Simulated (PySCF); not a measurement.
Gas-phase reaction: 2 AuH ⇌ Au2 + 2 H

Computed with PySCF and rigid-rotor harmonic-oscillator thermochemistry at 1 bar. † marks an energy on the PBE0/def2-TZVP geometry and frequencies. Open shells (unrestricted): H (multiplicity 2); the rest are closed-shell singlets. B3LYP is the form with VWN-RPA correlation. Au: scalar-relativistic def2 core potential, no spin-orbit coupling. The harmonic model lacks anharmonicity and excited electronic states, which grow with temperature; levels with a mode under 35 cm⁻¹ are left out.

ΔH° and ΔS° at 298 K: B3LYP/def2-TZVP† 376 kJ, 77 J/K; HF/def2-TZVP† 229 kJ, 77 J/K; PBE/def2-TZVP† 370 kJ, 77 J/K; r2SCAN/def2-TZVP† 381 kJ, 77 J/K; LDA/def2-TZVP† 428 kJ, 77 J/K.

With the heat capacities included, give log10 K (1 bar) at 500, 600, 1000, 1800, 2000 K from B3LYP/def2-TZVP†, HF/def2-TZVP†, PBE/def2-TZVP†, r2SCAN/def2-TZVP†, LDA/def2-TZVP†.


| T (K) | B3LYP/def2-TZVP† | HF/def2-TZVP† | PBE/def2-TZVP† | r2SCAN/def2-TZVP† | LDA/def2-TZVP† |
|---|---|---|---|---|---|
| 500 | -35.2 | -19.8 | -34.5 | -35.6 | -40.6 |
| 600 | -28.5 | -15.7 | -28.0 | -28.9 | -33.0 |
| 1000 | -15.1 | -7.4 | -14.8 | -15.3 | -17.8 |
| 1800 | -6.0 | -1.7 | -5.8 | -6.1 | -7.5 |
| 2000 | -4.8 | -1.0 | -4.7 | -5.0 | -6.2 |
